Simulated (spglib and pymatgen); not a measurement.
Simulated powder pattern, Cu Kα1, λ = 1.54056 Å (kinematic, ideal powder, no thermal factors, no anomalous dispersion; the 14 strongest lines at most, above 1 %, up to 2θ = 90°):

| 2θ (°) | I/Imax (%) |
|---|---|
| 20.50 | 28 |
| 34.83 | 100 |
| 35.90 | 26 |
| 40.92 | 8.2 |
| 41.69 | 88 |
| 46.04 | 79 |
| 57.55 | 8.3 |
| 63.84 | 34 |
| 69.72 | 9.1 |
| 71.68 | 20 |
| 73.54 | 15 |
| 76.10 | 19 |
| 80.78 | 9.5 |
| 86.50 | 15 |

Q: Pick the candidate that matches the pattern.
(A) Ho(BRh)4, P4₂/nmc, origin choice 1 (No. 137), a = b = 5.3344 Å, c = 7.4425 Å, α = β = γ = 90.00°
(B) Ho(Co2B)6, R-3m, hexagonal axes (No. 166), a = b = 9.3348 Å, c = 7.3434 Å, α = β = 90.00°, γ = 120.00°
(C) Ho2Co7B3, P6/mmm (No. 191), a = b = 4.9989 Å, c = 12.8023 Å, α = β = 90.00°, γ = 120.00°
(D) HoCoB4, Pbam (No. 55), a = 5.8692 Å, b = 11.3718 Å, c = 3.3808 Å, α = β = γ = 90.00°

A: C, Ho2Co7B3, P6/mmm (No. 191), a = b = 4.9989 Å, c = 12.8023 Å, α = β = 90.00°, γ = 120.00°

Other candidates: HoCoB4, DFT-relaxed, Materials Project mp-1212117; Ho(Co2B)6, DFT-relaxed, Materials Project mp-1105128; Ho(BRh)4, DFT-relaxed, Materials Project mp-1189784.

Coordinates from mp-976597 of the Materials Project (computed, not measured). Worked out with spglib and pymatgen to 0.01 Å.
